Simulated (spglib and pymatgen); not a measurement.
**La2(SnPb)3 structure problem**

Space group Pmmm (No. 47); a = 4.877 Å, b = 4.887 Å, c = 9.748 Å, α = 90.00°, β = 90.00°, γ = 90.00°

| atom | site | symmetry | x | y | z |
|---|---|---|---|---|---|
| La | 2q | mm2 | 0.0000 | 0.0000 | 0.2448 |
| Sn | 1e | mmm | 0.0000 | 0.5000 | 0.0000 |
| Sn | 1d | mmm | 0.5000 | 0.0000 | 0.5000 |
| Sn | 1b | mmm | 0.5000 | 0.0000 | 0.0000 |
| Pb | 2t | mm2 | 0.5000 | 0.5000 | 0.2477 |
| Pb | 1g | mmm | 0.0000 | 0.5000 | 0.5000 |

Problem. Compute the powder pattern for Cu Kα radiation (λ = 1.54184 Å).

Solution. Simulated powder pattern, Cu Kα, λ = 1.54184 Å (kinematic, ideal powder, no thermal factors, no anomalous dispersion; the 30 strongest lines at most, above 1 %, up to 2θ = 90°):

```json
[
 {"2θ (°)": "9.07", "I/Imax (%)": "1.2", "hkl": "(001)"},
 {"2θ (°)": "18.15", "I/Imax (%)": "3.0", "hkl": "(010)"},
 {"2θ (°)": "25.84", "I/Imax (%)": "2.7", "hkl": "(102)"},
 {"2θ (°)": "31.77", "I/Imax (%)": "100", "hkl": "(112)"},
 {"2θ (°)": "36.78", "I/Imax (%)": "17", "hkl": "(020)"},
 {"2θ (°)": "36.86", "I/Imax (%)": "17", "hkl": "(200)"},
 {"2θ (°)": "36.88", "I/Imax (%)": "17", "hkl": "(004)"},
 {"2θ (°)": "41.40", "I/Imax (%)": "1.1", "hkl": "(014)+(202)"},
 {"2θ (°)": "45.50", "I/Imax (%)": "1.4", "hkl": "(122)"},
 {"2θ (°)": "53.06", "I/Imax (%)": "12", "hkl": "(220)"},
 {"2θ (°)": "53.08", "I/Imax (%)": "12", "hkl": "(024)"},
 {"2θ (°)": "53.14", "I/Imax (%)": "12", "hkl": "(204)"},
 {"2θ (°)": "63.13", "I/Imax (%)": "14", "hkl": "(132)"},
 {"2θ (°)": "63.23", "I/Imax (%)": "14", "hkl": "(312)"},
 {"2θ (°)": "63.26", "I/Imax (%)": "14", "hkl": "(116)"},
 {"2θ (°)": "66.37", "I/Imax (%)": "12", "hkl": "(224)"},
 {"2θ (°)": "78.25", "I/Imax (%)": "1.9", "hkl": "(040)"},
 {"2θ (°)": "78.45", "I/Imax (%)": "1.9", "hkl": "(400)"},
 {"2θ (°)": "78.50", "I/Imax (%)": "1.9", "hkl": "(008)"},
 {"2θ (°)": "87.01", "I/Imax (%)": "6.1", "hkl": "(332)"},
 {"2θ (°)": "87.04", "I/Imax (%)": "6.0", "hkl": "(136)"},
 {"2θ (°)": "87.13", "I/Imax (%)": "6.0", "hkl": "(316)"},
 {"2θ (°)": "89.79", "I/Imax (%)": "2.9", "hkl": "(240)"},
 {"2θ (°)": "89.80", "I/Imax (%)": "2.9", "hkl": "(044)"},
 {"2θ (°)": "89.93", "I/Imax (%)": "2.9", "hkl": "(420)"},
 {"2θ (°)": "89.98", "I/Imax (%)": "2.8", "hkl": "(028)"},
 {"2θ (°)": "89.99", "I/Imax (%)": "2.9", "hkl": "(404)"}
]
```

Structure: Materials Project mp-1223431, relaxed with DFT. Worked out with spglib and pymatgen to 0.01 Å.
